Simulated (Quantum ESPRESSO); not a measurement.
## Electric field gradients in Cs2YTlI6

```
CELL_PARAMETERS angstrom
      0.00000     6.42138     6.42138
      6.42138     0.00000     6.42138
      6.42138     6.42138     0.00000
ATOMIC_POSITIONS crystal
  Cs 0.75000 0.75000 0.75000
  Cs 0.25000 0.25000 0.25000
  Y  0.00000 0.00000 0.00000
  Tl 0.50000 0.50000 0.50000
  I  0.76409 0.23591 0.23591
  I  0.23591 0.76409 0.76409
  I  0.23591 0.76409 0.23591
  I  0.76409 0.23591 0.76409
  I  0.23591 0.23591 0.76409
  I  0.76409 0.76409 0.23591
```
The geometry is a computed Materials Project entry, not a measured one. It is Cs2YTlI6 in Fm-3m; whether this form has been observed was not checked. Stability against distortions was not tested. The run has no spin polarisation.

Computed: field gradients by PBE PAW (JTH datasets; density from pw.x of a modified build of Quantum ESPRESSO, gradients reconstructed from it by a script), 20 Ha, k-mesh 3×3×3 through Γ.

| site | site symmetry | Vzz (10²¹ V/m²) | η_Q | ∣C_Q∣ (MHz) |
|---|---|---|---|---|
| Cs (atoms 1, 2) | -43m | 0 | – | 0 (¹³³Cs) |
| Y (atom 3) | m-3m | 0 | – | – |
| Tl (atom 4) | m-3m | 0 | – | – |
| I (atoms 5, 6, 7, 8, 9, 10) | 4mm | 19.32 | 0.00 | 325 (¹²⁷I) |

Quadrupole moments taken as inputs (sizes, barn, from the tables of PySCF and pymatgen): ¹³³Cs 0.00343, ¹²⁷I 0.696.

Principal values are ordered |Vxx| ≤ |Vyy| ≤ |Vzz|, η = (Vxx − Vyy)/Vzz, and C_Q = eQVzz/h is given by its size. Cores are frozen. I had no test against all-electron runs. Spin–orbit coupling is left out, a limit on I.
